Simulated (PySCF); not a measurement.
Gas-phase reaction: 3 NH2 + 6 H + Si2N ⇌ 2 SiH2(NH2)2

Computed with PySCF and rigid-rotor harmonic-oscillator thermochemistry at 1 bar. † marks an energy on the PBE0/def2-TZVP geometry and frequencies. Open shells (unrestricted): NH2 (multiplicity 2), H (multiplicity 2), Si2N (multiplicity 2); the rest are closed-shell singlets. Spin-orbit splitting is ignored; it lowers the true energy and changes the entropy of Si2N. SiH2(NH2)2: computed as isolated molecules; such fragments, hydroxides, amides, oligomers or adducts are transient or little studied in the gas.

PBE0/def2-QZVP† gives ΔH°(298 K) = -2492 kJ.

### Question
What do LDA/def2-TZVP†, M06-2X/def2-TZVP†, PBE0/def2-SVP† give?

### Answer
LDA/def2-TZVP†: -2826 kJ; M06-2X/def2-TZVP†: -2550 kJ; PBE0/def2-SVP†: -2469 kJ. For scale, ΔH°(298 K) is -2492 kJ at this level, -2553 kJ at ωB97M-V/def2-TZVP†, and runs from -3130 to -2401 kJ over the 14 levels computed.
